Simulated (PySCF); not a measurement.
Gas-phase reaction: 2 BF + 4 H + C₃H₆ (propylene) = B(CH₃)₃ + BHF₂

Method: PySCF energies plus ideal-gas RRHO corrections (1 bar). † marks an energy on the PBE0/def2-TZVP geometry and frequencies; other levels use their own. CCSD(T) freezes the core. 6-31G* has spherical d functions here. Open shells (unrestricted): H (multiplicity 2); the rest are closed-shell singlets. B3LYP is the form with VWN-RPA correlation. CCSD(T) isn't extrapolated to the basis-set limit.

```
level               ΔH°(298 K), kJ
------------------  --------------
B3LYP/6-31G*                 -1563
B3LYP/def2-TZVP†                 …
CCSD(T)/def2-SVP†            -1475
HF/6-31G*                    -1305
M06-2X/def2-TZVP†                …
PBE/def2-TZVP†                   …
PBE0/def2-QZVP†              -1547
PBE0/def2-TZVP               -1547
LDA/def2-TZVP†                   …
ωB97M-V/def2-TZVP†           -1527
ωB97X-V/def2-TZVP†           -1549
```

Question: What belongs in the gaps?

Answer: 
- B3LYP/def2-TZVP†, ΔH°(298 K), kJ: -1536
- M06-2X/def2-TZVP†, ΔH°(298 K), kJ: -1537
- PBE/def2-TZVP†, ΔH°(298 K), kJ: -1522
- LDA/def2-TZVP†, ΔH°(298 K), kJ: -1700
